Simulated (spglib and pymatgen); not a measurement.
**La$_{3}$ScBeS$_{7}$ in P6₃**

```cif
data_Be2La6S14Sc2
_chemical_formula_sum 'La6 Sc2 Be2 S14'
_space_group_name_H-M_alt 'P63'
_space_group_IT_number 173
_space_group_name_Hall 'P 6c'
_cell_length_a 10.24004
_cell_length_b 10.24004
_cell_length_c 6.05843
_cell_angle_alpha 90.000
_cell_angle_beta 90.000
_cell_angle_gamma 120.000
loop_
_atom_site_label
_atom_site_type_symbol
_atom_site_symmetry_multiplicity
_atom_site_Wyckoff_symbol
_atom_site_fract_x
_atom_site_fract_y
_atom_site_fract_z
_atom_site_occupancy
La1 La 6 c 0.13948 0.39357 0.24733 1
Sc1 Sc 2 a 0.00000 0.00000 0.01854 1
Be1 Be 2 b 0.66667 0.33333 0.15854 1
S1 S 2 b 0.33333 0.66667 0.00938 1
S2 S 6 c 0.52013 0.11374 0.02967 1
S3 S 6 c 0.23120 0.15044 0.27153 1
```

Problem. Which tensor components does the point group allow?

Solution. 
| Property | Result |
|---|---|
| Point group | 6 |
| Centre of inversion | no |
| Chiral (Sohncke) group | yes |
| Spontaneous polarisation | allowed, components z |
| Dielectric tensor | 2 independent; non-zero ε11, ε22, ε33 |
| Piezoelectric tensor | 4 independent; non-zero d14, d15, d24, d25, d31, d32, d33 |
| Elastic tensor | 5 independent; non-zero C11, C12, C13, C22, C23, C33, C44, C55, C66 |

(Cartesian frame: a along x, b in the xy plane; Voigt indices.)

Coordinates from mp-866696 of the Materials Project (computed, not measured). By spglib and pymatgen, symprec 0.01 Å.
